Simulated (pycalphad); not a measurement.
## Freezing of Mg-Cu-Al alloys with rising Cu

Computed with pycalphad from the COST 507 light-alloy database (1999), at 1 atm. The data set is of 1999 and partly superseded. Amounts are mole fractions of atoms.

Scheil-Gulliver runs (no diffusion in the solid, steps of 2 K) beside full equilibrium.

```csv
alloy,liquidus (K),"Scheil, half solid (K)","Scheil, 80 % solid (K)","Scheil, invariant end (K)",liquid left at that end,equilibrium solidus (K)
Mg-5.667Cu-1.69Al (wt.%),(withheld),(withheld),(withheld),754,(withheld),(withheld)
Mg-10.95Cu-1.633Al (wt.%),877,833,778,754,0.13,754
Mg-20.51Cu-1.529Al (wt.%),836,769,at the invariant end,754,0.40,754
```

Problem. Complete the blanks.

Solution. 
- Mg-5.667Cu-1.69Al (wt.%), liquidus (K): 896
- Mg-5.667Cu-1.69Al (wt.%), Scheil, half solid (K): 873
- Mg-5.667Cu-1.69Al (wt.%), Scheil, 80 % solid (K): 804
- Mg-5.667Cu-1.69Al (wt.%), liquid left at that end: 0.02
- Mg-5.667Cu-1.69Al (wt.%), equilibrium solidus (K): 791
